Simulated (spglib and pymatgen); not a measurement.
## K$_{2}$LiRuF$_{6}$ structure problem

```
CELL_PARAMETERS angstrom
      0.00000     4.10346     4.10346
      4.10346     0.00000     4.10346
      4.10346     4.10346     0.00000
ATOMIC_POSITIONS crystal
  K  0.75000 0.75000 0.75000
  K  0.25000 0.25000 0.25000
  Li 0.50000 0.50000 0.50000
  Ru 0.00000 0.00000 0.00000
  F  0.75302 0.24698 0.24698
  F  0.24698 0.75302 0.75302
  F  0.24698 0.75302 0.24698
  F  0.75302 0.24698 0.75302
  F  0.24698 0.24698 0.75302
  F  0.75302 0.75302 0.24698
```

Task: Compute the reciprocal basis b1, b2, b3 (a_i·b_j = 2π δ_ij).

Result: rows in 1/Å:
```
-0.7656   0.7656   0.7656
 0.7656  -0.7656   0.7656
 0.7656   0.7656  -0.7656
```

Zone volume 1.795 Å⁻³.

Task: How many irreducible k-points remain of a Γ-centred 6×6×6 mesh, with time reversal?

Result: 16 of 216.

Task: Give a standard band path and its points in this reciprocal basis.

Result: This is not unique; one that fits is the path of Hinuma et al. (seekpath, lattice type cF2): Γ–X, X–U, K–Γ, Γ–L, L–W, W–X.

```csv
point,k1,k2,k3
Γ,0.0000,0.0000,0.0000
X,0.5000,0.0000,0.5000
U,0.6250,0.2500,0.6250
K,0.3750,0.3750,0.7500
L,0.5000,0.5000,0.5000
W,0.5000,0.2500,0.7500
```

The structure is the DFT-relaxed one (GGA, GGA+U or r2SCAN) of Materials Project entry mp-1111923. Analysis: spglib and pymatgen, 0.01 Å.
